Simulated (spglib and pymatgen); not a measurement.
Simulated powder pattern, Cu Kα1, λ = 1.54056 Å (kinematic, ideal powder, no thermal factors, no anomalous dispersion; the 14 strongest lines at most, above 1 %, up to 2θ = 90°):

```json
[
 {"2θ (°)": "8.45", "I/Imax (%)": "42"},
 {"2θ (°)": "13.47", "I/Imax (%)": "75"},
 {"2θ (°)": "15.11", "I/Imax (%)": "27"},
 {"2θ (°)": "21.04", "I/Imax (%)": "18"},
 {"2θ (°)": "25.79", "I/Imax (%)": "100"},
 {"2θ (°)": "26.00", "I/Imax (%)": "93"},
 {"2θ (°)": "32.32", "I/Imax (%)": "22"},
 {"2θ (°)": "40.31", "I/Imax (%)": "91"},
 {"2θ (°)": "42.83", "I/Imax (%)": "33"},
 {"2θ (°)": "43.21", "I/Imax (%)": "27"},
 {"2θ (°)": "44.90", "I/Imax (%)": "50"},
 {"2θ (°)": "47.01", "I/Imax (%)": "21"},
 {"2θ (°)": "50.67", "I/Imax (%)": "30"},
 {"2θ (°)": "62.46", "I/Imax (%)": "18"}
]
```

Q: To which candidate does the pattern belong?
A) Rb2TaCuS4, Fddd, origin choice 1 (No. 70), a = 5.6126 Å, b = 13.8416 Å, c = 24.3265 Å, α = β = γ = 90.00°
B) RbTa(CuSe2)2, Ama2 (No. 40), a = 7.8632 Å, b = 19.6825 Å, c = 5.7502 Å, α = β = γ = 90.00°
C) RbTa(CuTe2)2, Ama2 (No. 40), a = 8.4396 Å, b = 20.9210 Å, c = 6.1041 Å, α = β = γ = 90.00°
D) Rb2TaCuSe4, Fddd, origin choice 1 (No. 70), a = 5.8024 Å, b = 14.2946 Å, c = 25.2098 Å, α = β = γ = 90.00°

A: C, RbTa(CuTe2)2, Ama2 (No. 40), a = 8.4396 Å, b = 20.9210 Å, c = 6.1041 Å, α = β = γ = 90.00°

Other candidates: Rb2TaCuS4, DFT-relaxed, Materials Project mp-11923; RbTa(CuSe2)2, DFT-relaxed, Materials Project mp-11925; Rb2TaCuSe4, DFT-relaxed, Materials Project mp-11924.

Coordinates from mp-1205413 of the Materials Project (computed, not measured). By spglib and pymatgen, symprec 0.01 Å.
